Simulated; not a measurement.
**Input and output of a self-consistent single point for V3Si (Pm-3n, 8 atoms in the cell) (unnamed code)**

Level of theory: PBE (plane waves, PAW; the unnamed code).

Input:

Input for the unnamed code:
```yaml
# V3Si
crystal:
  lattice:
    - [4.735180, 0.000000, 0.000000]
    - [0.000000, 4.735180, 0.000000]
    - [0.000000, 0.000000, 4.735180]
  atoms:
    - { symbol: V, position: [0.250000, 0.000000, 0.500000], spin: 2.0 }
    - { symbol: V, position: [0.750000, 0.000000, 0.500000], spin: 2.0 }
    - { symbol: V, position: [0.500000, 0.750000, 0.000000], spin: 2.0 }
    - { symbol: V, position: [0.500000, 0.250000, 0.000000], spin: 2.0 }
    - { symbol: V, position: [0.000000, 0.500000, 0.750000], spin: 2.0 }
    - { symbol: V, position: [0.000000, 0.500000, 0.250000], spin: 2.0 }
    - { symbol: Si, position: [0.000000, 0.000000, 0.000000] }
    - { symbol: Si, position: [0.500000, 0.500000, 0.500000] }
basis:
  ecutwfc: 420.0 eV
kpoints:
  mp_grid: { grid: [5, 5, 5] }
hamiltonian:
  xc: pbe
  pseudopotentials: { kind: paw }
magnetization:
  spin_polarized: true
scf:
  occupations: { method: cold, width: 0.136 eV }
output:
  forces: true
  eigenvalues: true
  stress: true
```

Output (repeated stretches shortened):

```
WARN dft: RAYON_NUM_THREADS=1 ignored (pool sized by the plan → 1); use --threads N
Pseudopotentials: kind: paw
Pseudopotential: V, paw, valence charge 13
Pseudopotential: Si, paw, valence charge 4
Crystal: 8 atoms, lattice volume = 106.172 Å³
Basis set: ecut = 420 eV, 2103 PW (Γ), exchange–correlation on 64×64×64 points (8 copies of the dense FFT grid, shifted against one another)
Bands: 59, of which v1, the nominal top of the filled ones, is band 43 counted from 1 (42 counted from 0)
Symmetry: 48 space group operations
Space group: Pm-3n (ITA 223), of the structure as read, at distance tolerance 4.7e-5 Å
Magnetic group: BNS 223.104 (UNI 1606), of the structure as read, at distance tolerance 4.7e-5 Å
k-points: 10 of 125
Initial density: superposition of atomic densities (chi_scale 0.1, normalization cell)
Starting moments: Σ|m| = 12 μB on 6 of 8 sites
Initial wavefunctions: pseudopotential atomic-orbital guess
Eigensolver: davidson
Functional: x = pbe(κ = 0.804, μ = 0.2195149727645171), c = pbe(β = 0.06672455060314922)
SCF iter   1: F=—  HF=-18753.358265 eV  |F-HF|=—  |Δ(HF+E_count)|=         —  Δρ=1.41e-1 (↑1.41e-1 ↓8.08e-2)  dr2=5.61e0  dr2_m=1.13e1  M=1.655 μB ∫|m|=2.204 μB  β_m=0.30  ethr=3.10e-3  ⟨swp⟩=5.3  Hψ=3788  notcnv=0
Mixer restart at iter 1: flushing history
all-band conjugate gradients solve this SCF's bands
preconditioner: auto → Kerker (q_TF=auto, 2.634 Å⁻¹)
spin=Collinear: Kerker preconditioning applied to the charge; magnetization (m = ρ↑ − ρ↓) channel mixes plain (no charge-response kernel on spin).
SCF iter   2: F=—  HF=-18749.480025 eV  |F-HF|=—  |Δ(HF+E_count)|=    3.88e0  Δρ=9.16e-2 (↑9.16e-2 ↓6.56e-2)  dr2=1.65e0  dr2_m=5.75e0  M=1.631 μB ∫|m|=2.047 μB  β_m=0.61  ethr=3.10e-3  ⟨swp⟩=2.0  Hψ=1770  notcnv=0  defer=134
   [... lines left out ...]
SCF iter  14: F=—  HF=-18749.768796 eV  |F-HF|=—  |Δ(HF+E_count)|=   8.23e-8  S|Δr|=    0.00e0  Δρ=9.91e-6 (↑9.91e-6 ↓8.05e-6)  dr2=4.52e-9  dr2_m=7.79e-8  M=0.012 μB ∫|m|=0.012 μB  β_m=0.98  ethr=2.08e-11  ⟨swp⟩=3.0  Hψ=2654  notcnv=0
SCF iter  15: F=—  HF=-18749.768797 eV  |F-HF|=—  |Δ(HF+E_count)|=   2.09e-7  S|Δr|=    0.00e0  Δρ=8.44e-6 (↑4.71e-6 ↓8.44e-6)  dr2=1.96e-8  dr2_m=3.99e-8  M=0.008 μB ∫|m|=0.008 μB  β_m=0.99  ethr=5.25e-12  ⟨swp⟩=3.3  Hψ=3021  notcnv=0
SCF iter  16: F=—  HF=-18749.768797 eV  |F-HF|=—  |Δ(HF+E_count)|=   1.95e-7  S|Δr|=    0.00e0  Δρ=9.55e-7 (↑9.55e-7 ↓6.82e-7)  dr2=1.33e-9  dr2_m=1.91e-10  M=0.000 μB ∫|m|=0.000 μB  β_m=1.00  ethr=5.25e-12  ⟨swp⟩=4.6  Hψ=3730  notcnv=0
SCF iter  17: F=-18749.768797 eV  HF=-18749.768797 eV  |F-HF|=9.46e-11  |Δ(HF+E_count)|=  5.75e-10  S|Δr|=    0.00e0  Δρ=2.97e-7 (↑2.77e-7 ↓2.97e-7)  dr2=2.25e-10  dr2_m=2.34e-11  M=-0.000 μB ∫|m|=0.000 μB  ethr=1.54e-12  ⟨swp⟩=2.4  Hψ=2276  notcnv=0
SCF 1 converged in 17 iterations: F = -18749.768797 eV  dr2 = 2.25e-10
WARN: the starting moments were not kept: the SCF closed with an absolute magnetisation of 1.5e-4 μB, where they sum to 12 μB in size (6 sites) …
Stability not checked (fill_not_monotonic)
SCF converged after 17 iterations
Magnetization: -0.0001 μB (42.9999 up, 43.0001 down)
Absolute magnetization: 0.0002 μB (∫|ρ↑−ρ↓|, with the PAW one-centre terms)
Spin contamination: 0.0000 ħ² per cell (⟨S²⟩ above its minimum at these occupations)
Per-site moments (μB) at R_I (Å): [(-1.7836614679584474e-5, 0.9766308749999999), (-1.7836614679565453e-5, 0.9766308749999999), (-1.7836614679309503e-5, 0.9766308749999999), (-1.7836614679576166e-5, 0.9766308749999999), (-1.783661467950041e-5, [...]
Free energy (F): -18749.768797 eV
Harris-Foulkes:  -18749.768797 eV  (|F-HF|=9.46e-11)
Internal energy: -18749.767050 eV  (E = F + TS)
E sigma→0 (E₀):  -18749.768214 eV
Entropy (-TS):   -0.001747 eV (-0.218 meV/atom)
Fermi energy:    15.400061 eV
--- Per-component energies (eV) ---
  E_band       = -887.303140
  E_kinetic    = 2106.535116
  E_local      = -6291.330525  (includes V_loc(G=0)·N_el)
  E_nonlocal   = -224.167941
  E_hartree    = 2903.416173
  E_xc         = -897.236299
  E_vxc        = -1091.497278  (∫ρ·V_xc dr)
  E_paw        = -7703.225158  (= ΣΔE_a)
  E_vpaw       = -1193.677853  (= ΣTr[D̂ρ^β])
   [... lines left out ...]
  max |Σ_I F_I| component: 1.39e-17 eV/Å
--- Stress (GPa, compression-positive) ---
       -3.849007      -0.000000       0.000000
        0.000000      -3.849007       0.000000
       -0.000000       0.000000      -3.849007
  P = ⅓ Tr σ = -3.8490 GPa (-38.490 kbar)
  The stress holds the Pulay correction. Without it, at fixed plane waves, as pw.x and ABINIT print it: P = -3.9322 GPa
--- Band table (eV; the first three rows and the last of 20) ---
  k-point 0 ↑: bands = ["-48.3943", "-48.3241", "-48.3241", "-48.1246", "-48.1246", "-48.1246", "-22.8420", "-22.8420", "-22.7272", "-22.3101", "-22.3101", "-22.3101", "-22.0401", "-22.0401", "-22.0401", "-22.0276", "-22.0276", "-22.0276", [...]
  k-point 1 ↑: bands = ["-48.3837", "-48.3292", "-48.3093", "-48.1457", "-48.1245", "-48.1245", "-22.8377", "-22.8007", "-22.6615", "-22.3066", "-22.3066", "-22.2789", "-22.0706", "-22.0706", "-22.0523", "-22.0322", "-21.9920", "-21.9920", [...]
  k-point 2 ↑: bands = ["-48.3626", "-48.3430", "-48.2636", "-48.1999", "-48.1245", "-48.1245", "-22.8252", "-22.8066", "-22.3643", "-22.3015", "-22.3015", "-22.2031", "-22.1188", "-22.0858", "-22.0858", "-22.0117", "-21.9874", "-21.9874", [...]
  k-point 9 ↓: bands = ["-48.2811", "-48.2674", "-48.2674", "-48.2046", "-48.2046", "-48.1976", "-22.4013", "-22.4013", "-22.3842", "-22.2482", "-22.2465", "-22.1616", "-22.1616", "-22.0851", "-22.0749", "-22.0417", "-22.0417", "-21.9995", [...]
```

The run converged in 17 iterations.

The starting cell comes from a database of computed structures (which also holds hypothetical and non-ambient phases and stackings), without a prior relaxation at this level. Its lattice was rescaled by a random factor within 2.5 % of one. The starting moments vanished: the run ended non-magnetic, which need not be the lowest state. The program warned that a starting moment was not kept. With a pressure of about -4 GPa the cell is away from its equilibrium volume at this level. The unnamed code's pressure includes its estimate of the finite-basis (Pulay) stress.
